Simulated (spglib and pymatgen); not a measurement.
```cif
data_Au2Mn2O4
_chemical_formula_sum 'Mn2 Au2 O4'
_space_group_name_H-M_alt 'C2/m'
_space_group_IT_number 12
_space_group_name_Hall '-C 2y'
_cell_length_a 5.60583
_cell_length_b 2.93119
_cell_length_c 6.29022
_cell_angle_alpha 90.000
_cell_angle_beta 103.065
_cell_angle_gamma 90.000
loop_
_space_group_symop_operation_xyz
  'x, y, z'
  '-x, -y, -z'
  '-x, y, -z'
  'x, -y, z'
  'x+1/2, y+1/2, z'
  '-x+1/2, -y+1/2, -z'
  '-x+1/2, y+1/2, -z'
  'x+1/2, -y+1/2, z'
loop_
_atom_site_label
_atom_site_type_symbol
_atom_site_symmetry_multiplicity
_atom_site_Wyckoff_symbol
_atom_site_fract_x
_atom_site_fract_y
_atom_site_fract_z
_atom_site_occupancy
Mn1 Mn 2 d 0.00000 0.50000 0.50000 1
Au1 Au 2 a 0.00000 0.00000 0.00000 1
O1 O 4 i 0.09918 0.00000 0.33567 1
```

**Question.** How many optical modes are there at Γ, of which symmetry, and which show in IR and Raman spectra?

**Answer.** Point group 2/m, 4 atoms in the primitive cell, 12 modes. Γ = 2Ag + Bg + 3Au + 6Bu. Acoustic: Au + 2Bu. IR active: 2Au + 4Bu. Raman active: 2Ag + Bg. Silent: none. (Labels as in phonopy's character tables, standard setting.)

Structure: Materials Project mp-997183, relaxed with DFT. Analysis: spglib and pymatgen, 0.01 Å.
